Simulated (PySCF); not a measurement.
Gas-phase reaction: 4 C2H5OH + 2 H ⇌ 4 CH3OH + C4H10 (n-butane)

Method: PySCF energies plus ideal-gas RRHO corrections (1 bar). The comparison is the NASA 1993 polynomial table, which mixes measured and estimated data. S°(298 K) at PBE0/def2-TZVP differs from the NASA 1993 table for C2H5OH (-11 J/mol/K), C4H10 (n-butane) (-9 J/mol/K); whether the harmonic model or the table's entry is off was not settled. † marks an energy on the PBE0/def2-TZVP geometry and frequencies; other levels use their own. MP2 and CCSD(T) freeze the core. 6-31G* has spherical d functions here. Open shells (unrestricted): H (multiplicity 2); the rest are closed-shell singlets. No R ln 2 is added for the mirror-image form of C2H5OH. MP2 isn't extrapolated to the basis-set limit; its ΔH°(298 K) is -376.6 kJ in def2-SVP and -402.3 kJ in def2-TZVPP. CCSD(T) isn't extrapolated to the basis-set limit. The harmonic model lacks anharmonicity and excited electronic states, which grow with temperature; levels with a mode under 35 cm⁻¹ are left out. Internal rotation in C2H5OH, CH3OH, C4H10 (n-butane) is treated as a harmonic vibration of one conformer, which makes the entropy rough.

log10 K (1 bar standard state):

| T (K) | table | CCSD(T)/def2-SVP† | HF/6-31G* | HF/def2-TZVP† | MP2/def2-SVP† | MP2/def2-TZVPP† |
|---|---|---|---|---|---|---|
| 800 | 22.8 | 22.7 | 17.9 | 18.6 | 21.1 | 22.8 |
| 1400 | 10.2 | 10.9 | 8.1 | 8.5 | 10.0 | 10.9 |
| 1600 | 8.1 | 8.9 | 6.4 | 6.8 | 8.1 | 8.9 |
| 2000 | 5.1 | 6.0 | 4.0 | 4.3 | 5.4 | 6.0 |
| 2500 | 2.6 | 3.7 | 2.1 | 2.3 | 3.2 | 3.7 |
Ten kJ in ΔG° is worth 0.65 decades in K at 800 K and 0.21 at 2500 K.
